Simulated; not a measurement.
Planning a run of the program on CdTe (F-43m). The input:

```yaml
crystal:
  lattice:
    - [0.0, 3.24, 3.24]
    - [3.24, 0.0, 3.24]
    - [3.24, 3.24, 0.0]
  atoms:
    - { symbol: Cd, position: [0.0, 0.0, 0.0] }
    - { symbol: Te, position: [0.25, 0.25, 0.25] }
kpoints:
  mp_grid: { grid: [10, 10, 10] }
hamiltonian:
  xc: pbe
  pseudopotentials: { kind: paw, paw: { folder: "./paw" } }
scf:
  occupations: { method: fixed }
gw:
  n_empty_bands: 46
  ecut_chi: 110
  qp_bands: [v1, c1]
  qp_kpoints: []
  bse:
    transition_bands: [v3, c2]
    qp_source: scissors
    spin: singlet
    broadening: 0.05
    e_max: 4
    de: 0.05
    n_excitons: 8
    scissors: 0.57
```

```sh
dft run input.yaml --threads 3 --pin off --max-ram 92160MiB --backend cuda --events-out ev --progress --plain --runs-dir out --devices 1 --max-vram 13GiB
```

Estimate wall time and host memory on 1 × NVIDIA H100 80GB HBM3 (shared by 6 runs) with 3 threads of AMD EPYC 7R13 (Zen 3), shared host.

It took 60 s; on shared hardware allow 30 s to 2 min. Peak host memory was 2.3 GiB. The sizes that set the cost: 1363 plane waves a state, 47 irreducible k points, 64 bands summed, 169 plane waves in the screening, 6066 rows in the electron-hole matrix and 7 SCF cycles.

The kernel grows as the square of the matrix size, and full diagonalisation as its cube.

[Paths, hosts, dates, memory and timing lines, banners, echoed tables and standing remarks are left out of the program output.]

[Logs are printed without paths, hosts, clocks, repeated set-up lines and the standing remarks that a program may print on its own settings, such as how far it seeks lower states.]

[Runs of the session that timed out or met a known fault of the program may be left out.]

[Cells called generated may have been cut or substituted from an entry of the Crystallography Open Database or the Materials Project.]

[Hosts, paths, dates, database ids (printed as entryN), source tags and the programs' standing remarks are cut or masked in the printed files.]
